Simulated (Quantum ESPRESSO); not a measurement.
# Quadrupole interaction in Cs2TlSbCl6

```
Cs2TlCl6Sb
1.0
    0.00000     5.72697     5.72697
    5.72697     0.00000     5.72697
    5.72697     5.72697     0.00000
Cs Tl Sb Cl
2 1 1 6
Direct
  0.75000   0.75000   0.75000
  0.25000   0.25000   0.25000
  0.50000   0.50000   0.50000
  0.00000   0.00000   0.00000
  0.76729   0.23271   0.23271
  0.23271   0.76729   0.76729
  0.23271   0.76729   0.23271
  0.76729   0.23271   0.76729
  0.23271   0.23271   0.76729
  0.76729   0.76729   0.23271
```
The cell comes from the Materials Project (a computed structure). It is Cs2TlSbCl6 in Fm-3m; whether this form has been observed was not checked. Stability against distortions was not tested.

Convention: |Vzz| is the largest principal value, η_Q = (Vxx − Vyy)/Vzz, |C_Q| = |eQVzz/h|. Cores are frozen. Against all-electron runs on small test molecules, this scheme's |Vzz| missed by −3 to −9 % on Cl. The structure is static (0 K, no zero-point motion).

Quadrupole moments taken as inputs (sizes, barn, from the tables of PySCF and pymatgen): ¹³³Cs 0.00343, ¹²¹Sb 0.543, ³⁵Cl 0.0817.

Task: What do the calculations give at each independent site (field gradients by a PBE PAW density (pw.x of a modified build of Quantum ESPRESSO, JTH datasets) with the all-electron reconstruction of Petrilli and co-workers, 25 Ha, k-mesh 4×4×4 through Γ)?

Result: 
```csv
site,site symmetry,Vzz (a.u.),η_Q,∣C_Q∣ (MHz)
"Cs (atoms 1, 2)",-43m,0,–,0 (¹³³Cs)
Tl (atom 3),m-3m,0,–,–
Sb (atom 4),m-3m,0,–,0 (¹²¹Sb)
"Cl (atoms 5, 6, 7, 8, 9, 10)",4mm,1.177,0.00,22.6 (³⁵Cl)
```
